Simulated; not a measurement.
Bond stretch in CH₃Cl, SMILES ClC. The C1–H5 bond (C1 also carries Cl, H, H; H5 carries nothing else) is pulled apart rigidly from the PBE0/def2-TZVP optimised geometry.

Methods: NEVPT2 = SC NEVPT2 on CASSCF(2,2)/cc-pVTZ, frozen core; UKS-CAM-B3LYP = unrestricted CAM-B3LYP/cc-pVTZ; MRCISD+Q = FIC MRCISD+Q on CASSCF(2,2)/cc-pVTZ, frozen core.

Energies relative to the lowest point of each curve near equilibrium, in kJ/mol:

| R / Å | NEVPT2 | UKS-CAM-B3LYP |
|---|---|---|
| 0.89 | 97.5 | 92.6 |
| 1.01 | 12.1 | 10.4 |
| 1.05 | 2.8 | 2.0 |
| 1.09 | 0.0 | 0.0 |
| 1.12 | 1.3 | 1.9 |
| 1.20 | 15.8 | 17.9 |
| 1.24 | 27.3 | 30.2 |
| 1.35 | 68.2 | 73.3 |
| 1.61 | 181.8 | 194.4 |
| 1.78 | 250.7 | 271.4 |
| 1.99 | 321.1 | 354.0 |
| 2.21 | 375.5 | 406.8 |

Problem. What does MRCISD+Q give at the same points?

Solution. 0.89: 94.4; 1.01: 10.9; 1.05: 2.2; 1.09: 0.0; 1.12: 1.8; 1.20: 17.4; 1.24: 29.4; 1.35: 71.5; 1.61: 187.0; 1.78: 256.5; 1.99: 327.2; 2.21: 381.6 (kJ/mol).

The unrestricted determinant behind UKS-CAM-B3LYP is spin-contaminated at 1.99 to 3.88 Å (<S²> up to 1.0, against 0.00 for a pure singlet).
